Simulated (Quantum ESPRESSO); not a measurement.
Output of a Quantum ESPRESSO run (abridged):

```
     file Ca.pz-spn-kjpaw_psl.1.0.0.UPF: wavefunction(s)  3S renormalized
     file Ni.pz-n-kjpaw_psl.1.0.0.UPF: wavefunction(s)  4S 3D renormalized
     G-vector sticks info
     --------------------
     sticks:   dense  smooth     PW     G-vecs:    dense   smooth      PW
     Sum        2423    1635    511                48411    26523    4751

     bravais-lattice index     =            0
     lattice parameter (alat)  =      10.8718  a.u.
     unit-cell volume          =     552.9616 (a.u.)^3
     number of atoms/cell      =            5
     number of atomic types    =            3
     number of electrons       =        38.00
     number of Kohn-Sham states=           23
     kinetic-energy cutoff     =      50.0000  Ry
     charge density cutoff     =     300.0000  Ry
     scf convergence threshold =      1.0E-10
     mixing beta               =       0.4000
     number of iterations used =            8  plain     mixing
     Exchange-correlation= SLA  PZ   NOGX NOGC
                           (   1   1   0   0   0   0   0)

     crystal axes: (cart. coord. in units of alat)
               a(1) = (  -0.352233   0.352233   0.867101 )
               a(2) = (   0.352233  -0.352233   0.867101 )
               a(3) = (   0.352233   0.352233  -0.867101 )

     reciprocal axes: (cart. coord. in units 2 pi/alat)
               b(1) = (  0.000000  1.419517  0.576634 )
               b(2) = (  1.419517  0.000000  0.576634 )
               b(3) = (  1.419517  1.419517  0.000000 )

     ./Ca.pz-spn-kjpaw_psl.1.0.0.UPF
     Pseudo is Projector augmented-wave + core cor, Zval = 10.0
     Shape of augmentation charge: PSQ
     Using radial grid of 1169 points,  6 beta functions with:
     Q(r) pseudized with 0 coefficients

     ./Ni.pz-n-kjpaw_psl.1.0.0.UPF
     Pseudo is Projector augmented-wave + core cor, Zval = 10.0
     Shape of augmentation charge: PSQ
     Using radial grid of 1195 points,  6 beta functions with:
     Q(r) pseudized with 0 coefficients

     ./Ge.pz-n-kjpaw_psl.1.0.0.UPF
     Pseudo is Projector augmented-wave + core cor, Zval =  4.0
     Shape of augmentation charge: PSQ
     Using radial grid of 1207 points,  4 beta functions with:
     Q(r) pseudized with 0 coefficients

     atomic species   valence    mass     pseudopotential
     Ca               10.00    40.07800     Ca( 1.00)
     Ni               10.00    58.69340     Ni( 1.00)
     Ge                4.00    72.63000     Ge( 1.00)

     No symmetry found

   Cartesian axes

     site n.     atom                  positions (alat units)
         1        Ca     tau(   1) = (   0.0033645  -0.0029447  -0.0037754  )
         2        Ni     tau(   2) = (   0.0009704   0.3569528   0.4373771  )
         3        Ni     tau(   3) = (   0.3493227  -0.0018228   0.4339451  )
         4        Ge     tau(   4) = (   0.0001328  -0.0064765   0.6417754  )
         5        Ge     tau(   5) = (  -0.0015576   0.0065248   1.0919804  )

     number of k points=   263  Marzari-Vanderbilt smearing, width (Ry)=  0.0037

     Number of k-points >= 100: set verbosity='high' to print them.

     Dense  grid:    48411 G-vectors     FFT dimensions: (  60,  60,  60)

     Smooth grid:    26523 G-vectors     FFT dimensions: (  50,  50,  50)

     Initial potential from superposition of free atoms

     starting charge      37.9942, renormalised to      38.0000

     Self-consistent Calculation

     iteration #  1     ecut=    50.00 Ry     beta= 0.40
     Davidson diagonalization with overlap
     ethr =  1.00E-02,  avg # of iterations =  2.9

     total energy              =    -807.61670641 Ry
     estimated scf accuracy    <       1.34277285 Ry

     iteration #  2     ecut=    50.00 Ry     beta= 0.40
     Davidson diagonalization with overlap
     ethr =  3.53E-03,  avg # of iterations =  6.4

     total energy              =    -807.29949673 Ry
     estimated scf accuracy    <      12.06142125 Ry

     iteration #  3     ecut=    50.00 Ry     beta= 0.40
     Davidson diagonalization with overlap
     ethr =  3.53E-03,  avg # of iterations =  3.2

     total energy              =    -808.30214199 Ry
     estimated scf accuracy    <       0.03093130 Ry

   [... 14 blocks of this kind left out ...]

     iteration # 18     ecut=    50.00 Ry     beta= 0.40
     Davidson diagonalization with overlap
     ethr =  5.32E-13,  avg # of iterations =  8.1

     total energy              =    -808.35788283 Ry
     estimated scf accuracy    <          1.4E-10 Ry

     iteration # 19     ecut=    50.00 Ry     beta= 0.40
     Davidson diagonalization with overlap
     c_bands:  1 eigenvalues not converged
     ethr =  3.74E-13,  avg # of iterations =  2.5

     End of self-consistent calculation

     Number of k-points >= 100: set verbosity='high' to print the bands.

     the Fermi energy is     9.4248 ev

!    total energy              =    -808.35788283 Ry
     estimated scf accuracy    <          1.6E-12 Ry
     smearing contrib. (-TS)   =       0.00014147 Ry
     internal energy E=F+TS    =    -808.35802430 Ry

     The total energy is F=E-TS. E is the sum of the following terms:
     one-electron contribution =     -84.74028224 Ry
     hartree contribution      =      78.39986389 Ry
     xc contribution           =    -107.58184156 Ry
     ewald contribution        =    -182.42963521 Ry
     one-center paw contrib.   =    -512.00612918 Ry

     convergence has been achieved in  19 iterations

     Forces acting on atoms (cartesian axes, Ry/au):

     atom    1 type  1   force =    -0.00340515    0.00242575    0.00345573
     atom    2 type  2   force =    -0.00327540   -0.01835863   -0.00838633
     atom    3 type  2   force =     0.00493058    0.01196232   -0.00106886
     atom    4 type  3   force =    -0.00352152    0.02082981   -0.00558449
     atom    5 type  3   force =     0.00527148   -0.01685925    0.01158395

     Total force =     0.039240     Total SCF correction =     0.000001

          total   stress  (Ry/bohr**3)                   (kbar)     P=      -54.32
  -0.00042276  -0.00000061  -0.00003020          -62.19       -0.09       -4.44
  -0.00000061  -0.00037562   0.00010598           -0.09      -55.26       15.59
  -0.00003020   0.00010598  -0.00030946           -4.44       15.59      -45.52

   JOB DONE.
```

Write an input that gives this output.

Other spellings and defaults could give the same log, and not every line can be read from it. The input that was run (DFT, LDA (PZ), plane waves, PSlibrary PAW (LDA) pseudopotentials):

```fortran
&control
   calculation = 'scf'
   prefix = 'run'
   outdir = './tmp'
   pseudo_dir = './'
   tprnfor = .true.
   tstress = .true.
/
&system
   ibrav = 0
   nat = 5
   ntyp = 3
   ecutwfc = 50
   ecutrho = 300
   occupations = 'smearing'
   smearing = 'cold'
   degauss = 0.0036749
/
&electrons
   conv_thr = 1.0d-10
   mixing_beta = 0.4
/
ATOMIC_SPECIES
Ca    40.0780  Ca.pz-spn-kjpaw_psl.1.0.0.UPF
Ni    58.6934  Ni.pz-n-kjpaw_psl.1.0.0.UPF
Ge    72.6300  Ge.pz-n-kjpaw_psl.1.0.0.UPF
ATOMIC_POSITIONS crystal
Ca   -0.00635700    0.00259900    0.00059600
Ni    0.75890700    0.25358400    0.50807800
Ni    0.24764000    0.74609700    0.49328200
Ge    0.36087600    0.37025800   -0.00900500
Ge    0.63893500    0.62746200    0.00705100
K_POINTS automatic
5 5 6  0 0 0
CELL_PARAMETERS angstrom
  -2.02643500     2.02643500     4.98853500
   2.02643500    -2.02643500     4.98853500
   2.02643500     2.02643500    -4.98853500
```

The starting cell comes from a database of computed structures (which also holds hypothetical and non-ambient phases and stackings), without a prior relaxation at this level. Its atoms were displaced at random from the sites of space group no. 139. Spin polarisation is off. With a pressure of about -5 GPa the cell is away from its equilibrium volume at this level.
